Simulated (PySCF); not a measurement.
C3H8GeSi, SMILES C#CC[SiH2][GeH3], GFN2-xTB optimised geometry.

```
13

C      2.58     0.60     1.84
C      2.23    -0.18     1.00
C      1.74    -1.10     0.00
Si    -0.18    -1.10     0.00
Ge    -0.91     1.12     0.00
H      2.94     1.26     2.57
H      2.11    -0.78    -0.98
H      2.13    -2.10     0.20
H     -0.65    -1.81     1.19
H     -0.62    -1.84    -1.19
H      0.00     2.10    -0.69
H     -1.12     1.73     1.35
H     -2.23     1.34    -0.68
```

Density from PySCF 2.14.0 with B3LYP/def2-TZVP at that geometry.

Minimum of the electron density along straight lines between bonded atoms, close to the bond critical point (lines longer than 1.1 times the sum of covalent radii, or with two minima, are not listed):

```
bond     length / Å  ρ at the minimum / e bohr⁻³  ∇²ρ there / e bohr⁻⁵  position (fraction from the first atom)
-------  ----------  ---------------------------  --------------------  ---------------------------------------
C1–C2         1.198                        0.423                     ?                                     0.48
C2–C3         1.441                        0.279                 -0.77                                     0.54
C3–Si4        1.916                            ?                  0.13                                     0.61
Si4–Ge5       2.336                        0.096                 -0.17                                     0.45
C1–H6         1.049                            ?                 -1.15                                     0.66
C3–H7         1.093                        0.275                 -0.93                                     0.64
C3–H8         1.091                        0.276                 -0.93                                     0.64
Si4–H9        1.467                        0.125                  0.17                                     0.49
Si4–H10       1.469                        0.124                  0.17                                     0.49
Ge5–H11       1.499                        0.140                  0.09                                     0.60
Ge5–H12       1.498                        0.140                  0.10                                     0.60
Ge5–H13       1.502                        0.139                  0.10                                     0.60
```

**Question.** Some entries are withheld; supply them.

**Answer.** 
- C1–C2, ∇²ρ there / e bohr⁻⁵: -1.23
- C3–Si4, ρ at the minimum / e bohr⁻³: 0.113
- C1–H6, ρ at the minimum / e bohr⁻³: 0.301
